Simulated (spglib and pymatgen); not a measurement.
Zr$_{3}$Tl: a form to analyse

The cell below is in an arbitrary setting: basis, origin, orientation and order of atoms are not standard.

```cif
data_TlZr3
_chemical_formula_sum 'Tl1 Zr3'
_space_group_name_H-M_alt 'P 1'
_space_group_IT_number 1
_cell_length_a 6.32705
_cell_length_b 6.32705
_cell_length_c 4.47390
_cell_angle_alpha 135.000
_cell_angle_beta 90.000
_cell_angle_gamma 60.000
loop_
_space_group_symop_operation_xyz
  'x, y, z'
loop_
_atom_site_label
_atom_site_type_symbol
_atom_site_fract_x
_atom_site_fract_y
_atom_site_fract_z
_atom_site_occupancy
Tl1 Tl 0.85969 0.61169 0.94275 1
Zr1 Zr 0.35969 0.61169 0.94275 1
Zr2 Zr 0.85969 0.11169 0.94275 1
Zr3 Zr 0.35969 0.11169 0.94275 1
```

**Question.** Find the space group, the conventional cell and the occupied Wyckoff positions.

**Answer.** Cubic, point group m-3m, Pearson symbol cP4, Cu3Au type structure; the primitive cell holds 4 atoms. Sites, in one of the equivalent choices of origin:

Space group Pm-3m (No. 221); a = 4.474 Å, b = 4.474 Å, c = 4.474 Å, α = 90.00°, β = 90.00°, γ = 90.00°

| atom | site | symmetry | x | y | z |
|---|---|---|---|---|---|
| Zr | 3c | 4/mm.m | 0.0000 | 0.5000 | 0.5000 |
| Tl | 1a | m-3m | 0.0000 | 0.0000 | 0.0000 |

Coordinates from mp-977585 of the Materials Project (computed, not measured). Worked out with spglib and pymatgen to 0.01 Å.
